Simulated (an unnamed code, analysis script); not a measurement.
**MnSe: exchange couplings from spin spirals, by hand**

Solve by hand for the leading couplings of MnSe from a few spiral energies, and test them on the rest.

Main program and level: unnamed code; PBE with U = 4 eV on Mn d (ortho-atomic projectors), PAW set soft_1.

**Measured values to reproduce.**

For MnSe, NaCl-type cubic (powder), “Structural and Magnetic Phase Transitions in MnTe-MnSe solid solutions” (2014, arxiv:1410.6562) quotes earlier work: ordering temperature (Neel temperature of cubic phase) about 130 K [literature value; sample partly (30%) converted to NiAs phase below about 270 K, stacking …].

The database entry behind the starting cell differs from later determinations by our own check (about 0.4 % short), so it need not match the best structure at ambient conditions.

## Step 1: The starting structure

Symmetry: Fm-3m, No. 225, cubic system. Conventional cell: a = 5.440 Å, b = 5.440 Å, c = 5.440 Å, α = 90.00°, β = 90.00°, γ = 90.00°. Nearest to Mn lie 6 Se at 2.72 Å. Nearest to Se lie 6 Mn at 2.72 Å. Farther neighbours and most contacts between anions are not listed.

Structure file:

```cif
data_structure
_symmetry_space_group_name_H-M 'Fm-3m'
_symmetry_Int_Tables_number 225
_cell_length_a 5.4400
_cell_length_b 5.4400
_cell_length_c 5.4400
_cell_angle_alpha 90.000
_cell_angle_beta 90.000
_cell_angle_gamma 90.000
_cell_volume 160.99
loop_
_atom_site_label
_atom_site_type_symbol
_atom_site_symmetry_multiplicity
_atom_site_Wyckoff_symbol
_atom_site_fract_x
_atom_site_fract_y
_atom_site_fract_z
_atom_site_occupancy
Mn1 Mn 4 a 0.00000 0.00000 0.00000 1
Se1 Se 4 b 0.50000 0.00000 0.00000 1
```

## Step 2: One of the runs

The input, input.yaml:

```yaml
crystal:
  lattice:
    - [0.0, 2.72, 2.72]
    - [2.72, 0.0, 2.72]
    - [2.72, 2.72, 0.0]
  atoms:
    - { symbol: Mn, position: [0.0, 0.0, 0.0], spin: 4.56, spin_axis: [1.0, 0.0, 0.0] }
    - { symbol: Se, position: [0.5, 0.5, 0.5] }
kpoints:
  mp_grid: { grid: [8, 8, 8] }
hamiltonian:
  xc: pbe
  hubbard:
    projectors: ortho-atomic
    sites: [{ species: Mn, l: d, u_eff: 4.0 }]
  pseudopotentials: { kind: paw, paw: { folder: soft_1 } }
scf:
  occupations: { method: fermi_dirac, width: 0.02 }
  max_iter: 120
  convergence: { dr2_threshold: 1.0e-08 }
basis:
  ecutwfc: 420.0
magnetization:
  noncollinear: true
  spin_spiral: { q: [0.5, 0.5, 0.75] }
checkpoint:
  read: start
```

Launch:

```bash
> dft run input.yaml --threads 1 --pin off --max-ram 2816MiB --backend cpu --events-out ev --progress --plain --runs-dir out
```

Numbers of over 12 decimals in the logs are rounded to 6 here.

Log:

```text
[...]
E_hubbard    = 0.600826  (on-site DFT+U / exact-exchange correction)
  E_vhub       = -9.369851  (the Hubbard potential's part of the band-sum identity)
  E_paw        = -3462.510879  (= ΣΔE_a)
  E_vpaw       = -544.934562  (= ΣTr[D̂ρ^β])
  E_aug_tail   = -0.000281  (compensation charges beyond the density's cutoff)
  E_ewald      = -3611.016093
  E_smearing   = -0.000000  (= −TS)
  E_closure    = -0.000000  (closes the sum)
  Σ components = -9367.862391   (vs F -9367.862391, Δ=0.00e0)
[key lines of the parts left out:]
SCF converged after 8 iterations
Magnetization: |M| = 4.1405 μB,  M = (+4.1405, -0.0000, -0.0000) μB
Free energy (F): -9367.862391 eV
Fermi energy:    11.158736 eV
```

Elapsed: 5.9 min, on 1 thread of Arm Neoverse V2, shared host; peak memory 2 GiB.

## Step 3: The energies

All runs are this input with another q; energies count from q = 0, for the one Mn atom of the cell, with the moments at 90° to the axis. The moment in the atom's sphere stays within 3 % of 4.56 μB.

| q (reciprocal lattice) | E(q) − E(0) (meV) |
| --- | --- |
| (0.25, 0, 0.25) | -29.70 |
| (0.5, 0, 0.5) | -13.50 |
| (0.5, 0.25, 0.5) | -33.70 |
| (0.25, 0.25, 0.5) | -41.23 |
| (0.25, 0.25, 0.25) | -33.46 |
| (0.5, 0.5, 0.5) | ? |

Wanted: the energy at q = (0.5, 0.5, 0.5).

## Step 4: The model

With E = −Σ J_ij e_i·e_j over ordered pairs of unit vectors, a spiral of cone angle θ has e_i·e_j = cos²θ + sin²θ cos(2π q·n) for atoms a lattice vector n apart. So E(q) − E(0) = sin²θ Σ_shells J_s c_s(q), with c_s(q) = Σ_n [1 − cos(2π q·n)] over the vectors of shell s; here sin²θ = 1.

The nearest 2 shells of Mn: 12 atoms at 3.85 Å and 6 atoms at 5.44 Å.

| q | c_1 | c_2 |
| --- | --- | --- |
| (0.25, 0, 0.25) | 8 | 4 |
| (0.5, 0, 0.5) | 16 | 0 |
| (0.5, 0.25, 0.5) | 14 | 6 |
| (0.25, 0.25, 0.5) | 12 | 8 |
| (0.25, 0.25, 0.25) | 6 | 6 |
| (0.5, 0.5, 0.5) | 12 | 12 |

## Step 5: Solving for the couplings

2 wavevectors fix 2 couplings:

- 16 J_1 + 0 J_2 = -13.50 meV, at q = (0.5, 0, 0.5)
- 6 J_1 + 6 J_2 = -33.46 meV, at q = (0.25, 0.25, 0.25)

The solution is J_1 = -0.844 meV and J_2 = -4.73 meV. The other points test it:

| q | from the model (meV) | computed (meV) |
| --- | --- | --- |
| (0.25, 0, 0.25) | -25.68 | -29.70 |
| (0.5, 0.25, 0.5) | -40.21 | -33.70 |
| (0.25, 0.25, 0.5) | -47.99 | -41.23 |

At the withheld point, 12 × (-0.844) + 12 × (-4.73) = -66.9 meV.

## Step 6: An ordering temperature

In mean field, classical unit spins order at k_BT = (2/3) J(q*), where J(q) = J(0) − Σ J_s c_s(q) and q* makes it largest. Here J(0) = 12 × (-0.844) + 6 × (-4.73) = -38.5 meV. On a grid of twelfths the sum Σ J_s c_s is lowest, -66.9 meV, at q* = (0, 0, 0.5) (or a point equivalent to it), so J(q*) = 28.40 meV. T = 2 × 28.40 / (3 × 0.08617) = 220 K.

## Step 7: What came out

```
predicted at the withheld point : -66.9 meV
computed there                  : -45.2 meV
J_1                             : -0.844 meV
J_2                             : -4.73 meV
mean-field temperature by hand  : 220 K
```

The model predicts -66.9 meV at the withheld point, and the run gave -45.2 meV, a miss of 48 % of the energy range, so the prediction fails. The points that fix the couplings were chosen among well-conditioned sets, weighing the miss at the visible test points against simple coefficients; there 2 shells miss by up to 6.8 meV, 15 % of the range. That is too much: this solution does not describe the spirals, and its couplings and temperature are no more than a scale. A least-squares fit of 4 shells to the points with a result, r.m.s. miss 0.71 meV, gives J_1 = -0.216 and J_2 = -2.97 meV and 94.6 K. Mean field leaves out fluctuations and runs high. No spin–orbit coupling is included.

Calculation against experiment:

```
                quantity  measured  mean field on the full fit
ordering temperature (K)       130                95 (-27.2 %)
```

Measured values from arxiv:1410.6562 (2014).

**Verdict.** The ordering temperature is off by -27.2 %: a clear miss. Mean-field temperatures run high for given couplings and spin length. No cell relaxation is part of this session.

[Logs and program files are shortened in this print: banners, set-up blocks, solver, clock and traceback lines can be left out without a mark of their own.]

[Logs are printed without paths, hosts, clocks, repeated set-up lines and the standing remarks that a program may print on its own settings, such as how far it seeks lower states.]

[Hosts, paths, dates, database ids (printed as entryN), source tags and the programs' standing remarks are cut or masked in the printed files.]
